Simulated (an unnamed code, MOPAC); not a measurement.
System: H3Si, doublet: umbrella (inversion) coordinate, bond length relaxed. Scanned: angle between the Si-H bonds and the threefold axis (90 = planar). Other coordinates (Si-H bond length) were minimised at PBE0/def2-TZVP.

Levels: MRCISD+Q/cc-pVDZ = FIC MRCISD+Q on CASSCF(7,7)/cc-pVDZ, frozen core (unnamed code); AM1, unrestricted, heats of formation (MOPAC); UHF/cc-pVDZ (unnamed code).

Energies in kcal/mol, each method relative to its own lowest point.

```csv
a / °,MRCISD+Q/cc-pVDZ,AM1,UHF/cc-pVDZ
93,5.1,1.7,7.1
95.56,4.3,1.3,5.9
99.07,2.7,0.7,___
101.71,1.5,0.3,2.0
104.35,0.5,0.0,0.7
107.63,0.0,0.0,0.0
110.37,0.3,0.5,0.3
114.73,2.6,2.2,___
116.29,4.0,3.1,4.6
119.32,7.6,___,8.8
122.39,12.6,8.7,___
126.30,21.1,14.1,24.3
129.75,30.5,19.9,___
132,37.7,24.4,43.5
```

Complete the blanks.


- 99.07, UHF/cc-pVDZ: 3.6
- 114.73, UHF/cc-pVDZ: 3.0
- 119.32, AM1: 5.5
- 122.39, UHF/cc-pVDZ: 14.6
- 129.75, UHF/cc-pVDZ: 35.2

The scan ran from 90.0 to 132.0; beyond the range shown the relaxed coordinates jump or full CI changes its symmetry label.
